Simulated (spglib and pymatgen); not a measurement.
**Pr(PdO2)2 in I4₁/a**

Space group I4₁/a, origin choice 1 (No. 88); a = b = 5.903 Å, c = 10.228 Å, α = β = γ = 90.00°

| atom | site | symmetry | x | y | z |
|---|---|---|---|---|---|
| Pr | 4b | -4.. | 0.0000 | 0.0000 | 0.5000 |
| Pd | 8c | -1 | 0.0000 | 0.2500 | 0.1250 |
| O | 16f | 1 | 0.2970 | 0.1489 | 0.0502 |

Question: List all atoms of the conventional cell.

Answer: 28 atoms, in fractional coordinates:

```csv
atom,x,y,z
Pr,0.0000,0.0000,0.5000
Pr,0.0000,0.5000,0.7500
Pr,0.5000,0.0000,0.2500
Pr,0.5000,0.5000,0.0000
Pd,0.0000,0.2500,0.1250
Pd,0.0000,0.7500,0.1250
Pd,0.2500,0.0000,0.8750
Pd,0.2500,0.5000,0.3750
Pd,0.5000,0.2500,0.6250
Pd,0.5000,0.7500,0.6250
Pd,0.7500,0.0000,0.8750
Pd,0.7500,0.5000,0.3750
O,0.1489,0.2030,0.3002
O,0.1489,0.7030,0.9498
O,0.2030,0.3511,0.5502
O,0.2030,0.8511,0.6998
O,0.2970,0.1489,0.0502
O,0.2970,0.6489,0.1998
O,0.3511,0.2970,0.8002
O,0.3511,0.7970,0.4498
O,0.6489,0.2030,0.4498
O,0.6489,0.7030,0.8002
O,0.7030,0.3511,0.1998
O,0.7030,0.8511,0.0502
O,0.7970,0.1489,0.6998
O,0.7970,0.6489,0.5502
O,0.8511,0.2970,0.9498
O,0.8511,0.7970,0.3002
```

The structure is the DFT-relaxed one (GGA, GGA+U or r2SCAN) of Materials Project entry mp-15050. Worked out with spglib and pymatgen to 0.01 Å.
